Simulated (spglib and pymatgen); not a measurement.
**YbGeAu structure problem**

The cell below is in an arbitrary setting: basis, origin, orientation and order of atoms are not standard.

```yaml
crystal:
  lattice:
    - [21.35109, 4.53000, 7.78766]
    - [0.00000, 4.53000, 7.78766]
    - [0.00000, -4.53000, 0.00000]
  atoms:
    - { symbol: Au, position: [0.76937, 0.70771, 0.47120] }
    - { symbol: Au, position: [0.46177, 0.68621, 0.14210] }
    - { symbol: Au, position: [0.12197, 0.02501, 0.14110] }
    - { symbol: Au, position: [0.59737, 0.38281, 0.47430] }
    - { symbol: Au, position: [0.62197, 0.85921, 0.47530] }
    - { symbol: Au, position: [0.78977, 0.18731, 0.47120] }
    - { symbol: Au, position: [0.96177, 0.51841, 0.47430] }
    - { symbol: Au, position: [0.26937, 0.88171, 0.14520] }
    - { symbol: Au, position: [0.43717, 0.20981, 0.14110] }
    - { symbol: Au, position: [0.09737, 0.55061, 0.14210] }
    - { symbol: Au, position: [0.28977, 0.36131, 0.14520] }
    - { symbol: Au, position: [0.93717, 0.04401, 0.47530] }
    - { symbol: Ge, position: [0.30047, 0.18031, 0.47490] }
    - { symbol: Ge, position: [0.42677, 0.05071, 0.47160] }
    - { symbol: Ge, position: [0.92677, 0.22391, 0.14480] }
    - { symbol: Ge, position: [0.25867, 0.72211, 0.47490] }
    - { symbol: Ge, position: [0.09977, 0.37521, 0.46910] }
    - { symbol: Ge, position: [0.75867, 0.88871, 0.14150] }
    - { symbol: Ge, position: [0.45937, 0.51561, 0.46910] }
    - { symbol: Ge, position: [0.80047, 0.34691, 0.14150] }
    - { symbol: Ge, position: [0.63237, 0.01831, 0.14480] }
    - { symbol: Ge, position: [0.13237, 0.84511, 0.47160] }
    - { symbol: Ge, position: [0.59977, 0.55341, 0.14730] }
    - { symbol: Ge, position: [0.95937, 0.69381, 0.14730] }
    - { symbol: Yb, position: [0.19567, 0.58031, 0.77010] }
    - { symbol: Yb, position: [0.52887, 0.81621, 0.83920] }
    - { symbol: Yb, position: [0.86237, 0.91321, 0.76970] }
    - { symbol: Yb, position: [0.36347, 0.91251, 0.77010] }
    - { symbol: Yb, position: [0.69567, 0.15651, 0.84630] }
    - { symbol: Yb, position: [0.02887, 0.25421, 0.77720] }
    - { symbol: Yb, position: [0.53027, 0.25281, 0.77720] }
    - { symbol: Yb, position: [0.03027, 0.81481, 0.83920] }
    - { symbol: Yb, position: [0.86347, 0.48871, 0.84630] }
    - { symbol: Yb, position: [0.19677, 0.15581, 0.84670] }
    - { symbol: Yb, position: [0.36237, 0.49021, 0.84670] }
    - { symbol: Yb, position: [0.69677, 0.57881, 0.76970] }
```

### Question
Find the space group, the conventional cell and the occupied Wyckoff positions.

### Answer
Orthorhombic, point group mmm, Pearson symbol oP36; the primitive cell holds 36 atoms. Sites, in one of the equivalent choices of origin:

Space group Pnma (No. 62); a = 21.351 Å, b = 4.530 Å, c = 7.788 Å, α = 90.00°, β = 90.00°, γ = 90.00°

```
atom  site  symmetry       x       y       z
----  ----  --------  ------  ------  ------
Yb      4c       .m.  0.1661  0.2500  0.7881
Yb      4c       .m.  0.0007  0.2500  0.7190
Yb      4c       .m.  0.1672  0.7500  0.2115
Ge      4c       .m.  0.3972  0.2500  0.0866
Ge      4c       .m.  0.2709  0.2500  0.0833
Ge      4c       .m.  0.0702  0.2500  0.0891
Au      4c       .m.  0.0924  0.2500  0.4171
Au      4c       .m.  0.4322  0.2500  0.4161
Au      4c       .m.  0.2398  0.2500  0.4130
```

Coordinates from mp-570711 of the Materials Project (computed, not measured). (spglib and pymatgen; tolerance 0.01 Å.)
